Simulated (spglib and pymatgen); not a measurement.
## CsLiH$_{4}$N$_{2}$ in P6₂22

```cif
data_H12Cs3Li3N6
_chemical_formula_sum 'Cs3 Li3 H12 N6'
_space_group_name_H-M_alt 'P6222'
_space_group_IT_number 180
_space_group_name_Hall 'P 62 2 (0 0 4)'
_cell_length_a 6.50275
_cell_length_b 6.50275
_cell_length_c 8.51076
_cell_angle_alpha 90.000
_cell_angle_beta 90.000
_cell_angle_gamma 120.000
loop_
_atom_site_label
_atom_site_type_symbol
_atom_site_symmetry_multiplicity
_atom_site_Wyckoff_symbol
_atom_site_fract_x
_atom_site_fract_y
_atom_site_fract_z
_atom_site_occupancy
Cs1 Cs 3 d 0.50000 0.00000 0.50000 1
Li1 Li 3 a 0.00000 0.00000 0.00000 1
H1 H 12 k 0.39405 0.08817 0.12134 1
N1 N 6 j 0.28120 0.14060 0.16667 1
```

Problem. How many optical modes are there at Γ, of which symmetry, and which show in IR and Raman spectra?

Solution. Point group 622, 24 atoms in the primitive cell, 72 modes. Γ = 4A1 + 7A2 + 7B1 + 6B2 + 13E1 + 11E2. Acoustic: A2 + E1. IR active: 6A2 + 12E1. Raman active: 4A1 + 12E1 + 11E2. Silent: 7B1 + 6B2. (Labels as in phonopy's character tables, standard setting.)

Coordinates from mp-642740 of the Materials Project (computed, not measured). Analysis: spglib and pymatgen, 0.01 Å.
